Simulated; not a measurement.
# CoGe in P6₃/mmc

Space group P6₃/mmc (No. 194); a = b = 3.527 Å, c = 5.112 Å, α = β = 90.00°, γ = 120.00°

```
atom  site  symmetry       x       y       z
----  ----  --------  ------  ------  ------
Co      2a      -3m.  0.0000  0.0000  0.0000
Ge      2c      -6m2  0.3333  0.6667  0.2500
```

Question: Generate every atomic position in the conventional cell.

Answer: 4 atoms, in fractional coordinates:

```tsv
atom	x	y	z
Co	0.0000	0.0000	0.0000
Co	0.0000	0.0000	0.5000
Ge	0.3333	0.6667	0.2500
Ge	0.6667	0.3333	0.7500
```

The structure was relaxed: PBE, not spin-polarised, no dispersion term. The cell is a decorated prototype, which may or may not be a known phase. By spglib and pymatgen, symprec 0.01 Å.
